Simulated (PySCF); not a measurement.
Gas-phase reaction: trisilylamine + 4 NH → 3 HSiNH₂ + 2 NH₂

Energies from PySCF, thermal terms from the rigid-rotor harmonic-oscillator model, ideal gas at 1 bar. † marks an energy on the PBE0/def2-TZVP geometry and frequencies; other levels use their own. MP2 freezes the core. 6-31G* has spherical d functions here. Open shells (unrestricted): NH (multiplicity 3), NH₂ (multiplicity 2); the rest are closed-shell singlets. HSiNH₂: computed as isolated molecules; such fragments, hydroxides, amides, oligomers or adducts are transient or little studied in the gas. MP2 isn't extrapolated to the basis-set limit.

```tsv
level	ΔH°(298 K), kJ
HF/6-31G*	-68
HF/def2-TZVP†	-99
M06-2X/def2-TZVP†	(withheld)
MP2/def2-TZVPP†	-638
PBE0/def2-TZVP	(withheld)
r2SCAN/def2-TZVP†	(withheld)
```

Q: Fill in the missing entries.

A: 
- M06-2X/def2-TZVP†, ΔH°(298 K), kJ: -636
- PBE0/def2-TZVP, ΔH°(298 K), kJ: -630
- r2SCAN/def2-TZVP†, ΔH°(298 K), kJ: -590
